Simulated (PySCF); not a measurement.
Gas-phase reaction: 2 GaCl2 + 2 CF + 2 GaF = 4 GaCl + C2F4

Energies from PySCF (xtb for GFN2), thermal terms from the rigid-rotor harmonic-oscillator model, ideal gas at 1 bar. † marks an energy on the PBE0/def2-TZVP geometry and frequencies; other levels use their own. Open shells (unrestricted): GaCl2 (multiplicity 2), CF (multiplicity 2, electronic degeneracy 4); the rest are closed-shell singlets. GFN2 has no spin-polarisation term. Spin-orbit splitting is ignored; it lowers the true energy and changes the entropy of CF. Ga: all electrons, no relativistic terms. GaCl2: computed as isolated molecules; such fragments, hydroxides, amides, oligomers or adducts are transient or little studied in the gas. The harmonic model lacks anharmonicity and excited electronic states, which grow with temperature; levels with a mode under 35 cm⁻¹ are left out. Soft modes under 120 cm⁻¹ make the harmonic entropy rough for GaCl2.

ΔH° and ΔS° at 298 K: BLYP/def2-TZVP† -662 kJ, -228 J/K; GFN2-xTB -783 kJ, -236 J/K; PBE/def2-SVP -760 kJ, -228 J/K; PBE/def2-TZVP† -708 kJ, -228 J/K; r2SCAN/def2-TZVP† -648 kJ, -228 J/K.

Problem. With the heat capacities included, give log10 K (1 bar) at 500, 600, 800, 1000, 2000 K from BLYP/def2-TZVP†, GFN2-xTB, PBE/def2-SVP, PBE/def2-TZVP†, r2SCAN/def2-TZVP†.

Solution. 
```json
[
 {"T (K)": "500", "BLYP/def2-TZVP†": "57.2", "GFN2-xTB": "69.4", "PBE/def2-SVP": "67.5", "PBE/def2-TZVP†": "62.1", "r2SCAN/def2-TZVP†": "55.8"},
 {"T (K)": "600", "BLYP/def2-TZVP†": "45.6", "GFN2-xTB": "55.8", "PBE/def2-SVP": "54.3", "PBE/def2-TZVP†": "49.7", "r2SCAN/def2-TZVP†": "44.5"},
 {"T (K)": "800", "BLYP/def2-TZVP†": "31.2", "GFN2-xTB": "38.7", "PBE/def2-SVP": "37.7", "PBE/def2-TZVP†": "34.3", "r2SCAN/def2-TZVP†": "30.3"},
 {"T (K)": "1000", "BLYP/def2-TZVP†": "22.6", "GFN2-xTB": "28.5", "PBE/def2-SVP": "27.8", "PBE/def2-TZVP†": "25.0", "r2SCAN/def2-TZVP†": "21.9"},
 {"T (K)": "2000", "BLYP/def2-TZVP†": "5.4", "GFN2-xTB": "8.3", "PBE/def2-SVP": "8.1", "PBE/def2-TZVP†": "6.7", "r2SCAN/def2-TZVP†": "5.1"}
]
```
